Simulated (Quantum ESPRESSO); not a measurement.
A self-consistent single point of LiI (Fm-3m, 2 atoms in the cell) with Quantum ESPRESSO.

Computed with PBE, PseudoDojo standard norm-conserving (PBE) pseudopotentials (plane waves; Quantum ESPRESSO).

```xyz
2
Lattice="0.0000 2.9818 2.9818 2.9818 0.0000 2.9818 2.9818 2.9818 0.0000" Properties=species:S:1:pos:R:3 pbc="T T T"
Li     0.0000     0.0000     0.0000
I      2.9818     2.9818     2.9818
```

Reference input (self-consistent single point, DFT, PBE, plane waves, PseudoDojo standard norm-conserving (PBE) pseudopotentials): ecutwfc = 75 Ry; occupations = smearing; smearing = fd; degauss = 0.0036749 Ry; potentials = {Li: Li.upf, I: I.upf}; K_POINTS = automatic 8 8 8 0 0 0; conv_thr = 1e-10 Ry; mixing_beta = 0.4. This run's input differs from it in these lines:

```diff
@@ -31,3 +31,3 @@
 K_POINTS automatic
-8 8 8  0 0 0
+4 4 4  0 0 0
```

The program printed (abridged):

```
     Self-consistent Calculation

     iteration #  1     ecut=    75.00 Ry     beta= 0.40

     Threshold (ethr) on eigenvalues was too large:
     Diagonalizing with lowered threshold

     total energy              =     -40.45926715 Ry
     estimated scf accuracy    <       0.00561192 Ry

     iteration #  2     ecut=    75.00 Ry     beta= 0.40

     total energy              =     -40.45985589 Ry
     estimated scf accuracy    <       0.00120642 Ry

     iteration #  3     ecut=    75.00 Ry     beta= 0.40

     total energy              =     -40.46004805 Ry
     estimated scf accuracy    <       0.00010347 Ry

   [... 4 blocks of this kind left out ...]

     iteration #  8     ecut=    75.00 Ry     beta= 0.40

     total energy              =     -40.46006830 Ry
     estimated scf accuracy    <          1.1E-10 Ry

     iteration #  9     ecut=    75.00 Ry     beta= 0.40
     End of self-consistent calculation

     the Fermi energy is     4.9361 ev

!    total energy              =     -40.46006830 Ry
     estimated scf accuracy    <          3.9E-11 Ry
     smearing contrib. (-TS)   =       0.00000000 Ry
     internal energy E=F+TS    =     -40.46006830 Ry

     convergence has been achieved in   9 iterations

     Forces acting on atoms (cartesian axes, Ry/au):

     atom    1 type  1   force =    -0.00000000   -0.00000000    0.00000000
     atom    2 type  2   force =     0.00000000    0.00000000    0.00000000

     Total force =     0.000000     Total SCF correction =     0.000000

          total   stress  (Ry/bohr**3)                   (kbar)     P=        7.77
   0.00005285  -0.00000000   0.00000000            7.77       -0.00        0.00
  -0.00000000   0.00005285   0.00000000           -0.00        7.77        0.00
   0.00000000   0.00000000   0.00005285            0.00        0.00        7.77

   JOB DONE.
```

The run converged in 9 iterations. Against the reference run the free energy goes up by 9.0 meV/atom, the pressure goes from 0.58 to 0.78 GPa and the gap on the mesh moves little (4.354 to 4.353 eV).

The starting cell comes from a database of computed structures (which also holds hypothetical and non-ambient phases and stackings), without a prior relaxation at this level. Its lattice was rescaled by a random factor within 2.5 % of one. Spin-orbit coupling is off.
